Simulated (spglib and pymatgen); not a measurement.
Simulated powder pattern, Cu Kα1, λ = 1.54056 Å (kinematic, ideal powder, no thermal factors, no anomalous dispersion; the 14 strongest lines at most, above 1 %, up to 2θ = 90°):

```
2θ (°)  I/Imax (%)
------  ----------
19.12           86
24.04           21
32.92           28
35.40          100
36.28           65
39.24           46
39.31           29
43.20           32
48.38           63
59.28           21
63.24           46
63.56           25
63.68           30
74.91           23
```

**Question.** Which structure gives this pattern?
A) CrNi2BO5, Pbam (No. 55), a = 9.3117 Å, b = 12.2405 Å, c = 3.0319 Å, α = β = γ = 90.00°
B) AlNi2BO5, Pbam (No. 55), a = 9.2740 Å, b = 12.0988 Å, c = 2.9251 Å, α = β = γ = 90.00°
C) FeNi2BO5, Pbam (No. 55), a = 9.3256 Å, b = 12.3570 Å, c = 3.0366 Å, α = β = γ = 90.00°
D) GaNi2BO5, Pbam (No. 55), a = 9.2325 Å, b = 12.1477 Å, c = 2.9630 Å, α = β = γ = 90.00°

**Answer.** B, AlNi2BO5, Pbam (No. 55), a = 9.2740 Å, b = 12.0988 Å, c = 2.9251 Å, α = β = γ = 90.00°

Other candidates: FeNi2BO5, DFT-relaxed, Materials Project mp-21522; GaNi2BO5, DFT-relaxed, Materials Project mp-505076; CrNi2BO5, DFT-relaxed, Materials Project mp-1213761.

Coordinates from mp-1214877 of the Materials Project (computed, not measured). By spglib and pymatgen, symprec 0.01 Å.
